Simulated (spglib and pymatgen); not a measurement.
```cif
data_Pr6Rh9Si3
_chemical_formula_sum 'Pr6 Si3 Rh9'
_space_group_name_H-M_alt 'R-3m :H'
_space_group_IT_number 166
_space_group_name_Hall '-R 3 2"'
_cell_length_a 5.67423
_cell_length_b 5.67423
_cell_length_c 11.84079
_cell_angle_alpha 90.000
_cell_angle_beta 90.000
_cell_angle_gamma 120.000
loop_
_atom_site_label
_atom_site_type_symbol
_atom_site_symmetry_multiplicity
_atom_site_Wyckoff_symbol
_atom_site_fract_x
_atom_site_fract_y
_atom_site_fract_z
_atom_site_occupancy
Pr1 Pr 6 c 0.00000 0.00000 0.37072 1
Si1 Si 3 a 0.00000 0.00000 0.00000 1
Rh1 Rh 9 d 0.50000 0.50000 0.50000 1
```

### Question
Describe the stacking of atomic layers parallel to (012) and the surface mesh of an ideal cut.

### Answer
Surface mesh 5.129 Å × 5.674 Å, angle 90.0°, area 29.11 Å². The stacking repeats (up to a lateral shift) every 3.781 Å. Layers (atoms within 0.1 Å grouped), per mesh:

```json
[
 {"layer": "1", "height (Å)": "0.00", "atoms": "Pr", "gap to next (Å)": "0.91"},
 {"layer": "2", "height (Å)": "0.91", "atoms": "Rh2", "gap to next (Å)": "0.91"},
 {"layer": "3", "height (Å)": "1.83", "atoms": "Pr", "gap to next (Å)": "0.98"},
 {"layer": "4", "height (Å)": "2.80", "atoms": "Si Rh", "gap to next (Å)": "0.98"}
]
```

Coordinates from mp-1072391 of the Materials Project (computed, not measured). Analysis: spglib and pymatgen, 0.01 Å.
